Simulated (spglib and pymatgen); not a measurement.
Simulated powder pattern, Cu Kα, λ = 1.54184 Å (kinematic, ideal powder, no thermal factors, no anomalous dispersion; the 14 strongest lines at most, above 1 %, up to 2θ = 90°):

```csv
2θ (°),I/Imax (%)
14.12,13
28.91,26
29.82,20
30.21,12
32.30,44
32.33,100
41.98,28
42.00,50
50.41,50
50.48,27
54.99,13
55.01,31
61.21,11
67.68,12
```

Question: Pick the candidate that matches the pattern.
(A) MgS2O7, P-1 (No. 2), a = 4.9019 Å, b = 6.9439 Å, c = 8.2145 Å, α = 92.42°, β = 94.78°, γ = 106.17°
(B) Mg3(AlCu2)2, C2/m (No. 12), a = 8.7233 Å, b = 5.0675 Å, c = 12.1485 Å, α = γ = 90.00°, β = 90.69°
(C) La6Mg22Al, Fm-3m (No. 225), a = b = c = 14.5702 Å, α = β = γ = 90.00°
(D) Mg(AlS2)2, Pnma (No. 62), a = 12.5484 Å, b = 7.2318 Å, c = 5.9173 Å, α = β = γ = 90.00°

Answer: D, Mg(AlS2)2, Pnma (No. 62), a = 12.5484 Å, b = 7.2318 Å, c = 5.9173 Å, α = β = γ = 90.00°

Other candidates: MgS2O7, DFT-relaxed, Materials Project mp-1020122; Mg3(AlCu2)2, DFT-relaxed, Materials Project mp-1222208; La6Mg22Al, DFT-relaxed, Materials Project mp-640898.

The structure is the DFT-relaxed one (GGA, GGA+U or r2SCAN) of Materials Project entry mp-3872. Analysis: spglib and pymatgen, 0.01 Å.
